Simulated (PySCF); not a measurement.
From computed data to an observable: chemical shift, span and skew from a shielding tensor

difluoro(methoxymethyl)borane (C₂H₅BF₂O), SMILES COCB(F)F. Atoms are numbered in the order given.

```xyz
11

C     -0.0776     2.5989     0.0000
O      0.4166     1.2873     0.0000
C     -0.6003     0.3232     0.0000
B     -0.0129    -1.1297     0.0000
F     -0.8390    -2.1667     0.0000
F      1.2797    -1.3816     0.0000
H      0.7832     3.2825     0.0000
H     -0.6976     2.8067     0.8968
H     -0.6976     2.8067    -0.8968
H     -1.2777     0.4281     0.8809
H     -1.2777     0.4281    -0.8809
```

The structure is a stationary point at r2SCAN-D4/def2-SVP. Other conformers were not sampled.

GIAO shieldings from PBE/pcSseg-1 in PySCF, non-relativistic, no solvent. The symmetric part of the tensor of F5 has the principal values 52.8, 277.2, 367.5 ppm. The same nucleus in CFCl3 has σ = 133.6 ppm at this level (PySCF, at its B3LYP-D3(BJ)/def2-TZVP geometry).

### Question
Work out the isotropic shielding, the ¹⁹F shift against CFCl3, the span and the skew.

### Answer

σ(iso) = (σ11 + σ22 + σ33)/3 = 232.5 ppm. δ = σ(ref) − σ(iso) = 133.6 − (232.5) = -98.9 ppm.
Span Ω = σ33 − σ11 = 314.7 ppm. Skew κ = 3(σ(iso) − σ22)/Ω = -0.43. Tumbling in solution averages the tensor to δ; in a static solid the shielding alone would spread this spin-1/2 line over Ω.
